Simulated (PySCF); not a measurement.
Gas-phase reaction: 3 CH3SiH3 + SiCl2 + 2 C ⇌ 4 H2CSiH2 + CH2Cl2

Method: PySCF energies plus ideal-gas RRHO corrections (1 bar). † marks an energy on the PBE0/def2-TZVP geometry and frequencies; other levels use their own. MP2 freezes the core. 6-31G* has spherical d functions here. Open shells (unrestricted): C (multiplicity 3, electronic degeneracy 9); the rest are closed-shell singlets. Spin-orbit splitting is ignored; it lowers the true energy and changes the entropy of C. B3LYP is the form with VWN-RPA correlation. H2CSiH2: computed as isolated molecules; such fragments, hydroxides, amides, oligomers or adducts are transient or little studied in the gas. MP2 isn't extrapolated to the basis-set limit; its ΔH°(298 K) is -487.5 kJ in def2-SVP and -517.2 kJ in def2-TZVPP. The harmonic model lacks anharmonicity and excited electronic states, which grow with temperature; levels with a mode under 35 cm⁻¹ are left out. Internal rotation in CH3SiH3 is treated as a harmonic vibration of one conformer, which makes the entropy rough.

```tsv
level	ΔE electronic, kJ	ΔH°(298 K), kJ	ΔS°(298 K), J/K	ΔG°(2500 K), kJ
B3LYP/6-31G*	-496	-491	-113	-185
BLYP/def2-TZVP†	-560	-554	-114	-240
HF/def2-TZVP†	-59	-52	-114	261
MP2/def2-SVP†	-494	-488	-114	-174
MP2/def2-TZVPP†	-523	-517	-114	-203
PBE/def2-SVP	-620	-616	-110	-319
PBE0/def2-TZVP	-531	-524	-114	-211
```
ΔH° is lowest at PBE/def2-SVP and highest at HF/def2-TZVP†. No reference value is set beside these.
